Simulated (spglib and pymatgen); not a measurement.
Total pair distribution g(r) of the ideal crystal, all pairs weighted alike, broadened by a Gaussian of σ = 0.08 Å:

```
r (Å) | g(r)
      1.4 |  0.00
      1.5 | # 0.06
      1.6 | ########## 0.73
      1.7 | ############################## 2.14
      1.8 | ###################### 1.58
      1.9 | #### 0.28
      2.0 | ## 0.13
      2.1 | ########## 0.74
      2.2 | ####################### 1.67
      2.3 | ####################### 1.65
      2.4 | ############## 1.01
      2.5 | ############ 0.85
      2.6 | ############# 0.96
      2.7 | ################## 1.29
      2.8 | ######## 0.57
      2.9 | # 0.07
      3.0 | ## 0.12
      3.1 | ########### 0.81
      3.2 | ###################### 1.58
      3.3 | ################## 1.31
      3.4 | ############### 1.09
      3.5 | ############ 0.83
      3.6 | ############## 1.01
      3.7 | ############## 0.98
      3.8 | #################### 1.40
      3.9 | ################# 1.24
      4.0 | ############# 0.90
      4.1 | ############### 1.05
      4.2 | ############## 0.97
      4.3 | ############# 0.90
      4.4 | ################ 1.13
      4.5 | ########### 0.75
      4.6 | ############## 1.02
      4.7 | ################## 1.30
      4.8 | ############### 1.05
      4.9 | ############# 0.95
      5.0 | ############## 0.98
      5.1 | ############# 0.96
      5.2 | ############### 1.05
      5.3 | ########### 0.79
      5.4 | ########### 0.77
      5.5 | ############## 1.03
      5.6 | ############### 1.05
      5.7 | ############# 0.96
      5.8 | ############# 0.96
      5.9 | ############## 1.02
      6.0 | ############### 1.10
```

Q: Which structure gives this pair distribution?
A. LuSeClO3, Pnma (No. 62), a = 7.2386 Å, b = 6.8624 Å, c = 8.7120 Å, α = β = γ = 90.00°
B. Tb5Se2Cl3O10, C2/m (No. 12), a = 12.2824 Å, b = 5.5099 Å, c = 9.9077 Å, α = γ = 90.00°, β = 90.99°
C. LuH2ClO2, Pnma (No. 62), a = 12.5940 Å, b = 3.4525 Å, c = 6.1200 Å, α = β = γ = 90.00°

A: A, LuSeClO3, Pnma (No. 62), a = 7.2386 Å, b = 6.8624 Å, c = 8.7120 Å, α = β = γ = 90.00°

Other candidates: Tb5Se2Cl3O10, DFT-relaxed, Materials Project mp-555909; LuH2ClO2, DFT-relaxed, Materials Project mp-976349.

Coordinates from mp-23096 of the Materials Project (computed, not measured). Analysis: spglib and pymatgen, 0.01 Å.
